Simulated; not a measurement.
Input (RI-MP2/def2-TZVPPD):
A basis named .json is the Basis Set Exchange file of that set.

Input for the program:
```yaml
crystal:
  periodic: [false, false, false]
  atoms:
    - {symbol: Li, position_ang: [-1.19907234, -0.85376946, 0.01581383]}
    - {symbol: Li, position_ang: [1.58418965, -0.95596872, -0.00583821]}
    - {symbol: Li, position_ang: [-0.38511731, 1.80973817, -0.00997563]}
basis:
  gaussian:
    orbitals: def2-TZVPPD.json
    fitting: {mean_field: def2-universal-jkfit, correlation: def2-TZVPPD-RIFIT.json}
total_charge: -1
magnetization: {spin_polarized: true, initial_magnetization: 2}
correlation: {method: mp2, electrons: outside_noble_gas}
```

Output:

```
Functional definition: HF
integrals: 0.01 GiB planned
153 factors; integrals over basis functions are off by at most 2.9e0 eV
174 factors; integrals over basis functions are off by at most 6.7e-1 eV
mean field: 0.07 GiB planned
mean field evaluation 1: about -606.9967 eV, gradient 2.3e0 eV
mean field evaluation 2: about -607.2524 eV, gradient 1.5e0 eV
mean field evaluation 4: about -607.5115 eV, gradient 8.3e-1 eV
mean field evaluation 8: about -607.6298 eV, gradient 3.3e-6 eV
mean field evaluation 16: about -605.0380 eV, gradient 6.3e0 eV
mean field evaluation 32: about -607.1949 eV, gradient 1.8e-4 eV
mean field evaluation 64: about -607.6285 eV, gradient 7.8e-2 eV
mean field evaluation 96: about -607.2728 eV, gradient 2.4e0 eV
mean field evaluation 128: about -607.2525 eV, gradient 1.5e0 eV
mean field -607.62981087 eV, -22.3299836830 hartree, gradient 3.3e-6 eV, S^2 2.431165; 18 other end points of the search recorded, 0 dependent functions left out
3 core orbitals not correlated
reference -607.62981087 eV, -22.3299836830 hartree; 3, 1 occupied and 60, 62 virtual orbitals, 174 factors
second order -0.54267910 eV of doubles, -0.00000000 eV of singles
Total energy: -608.17248997 eV, -22.3499267722 hartree
```

This state (charge -1, triplet) is run at the relaxed geometry of the species with charge 0 and multiplicity 2.

The determinant is spin-contaminated: <S^2> is 2.43 against 2.00 for a pure state.
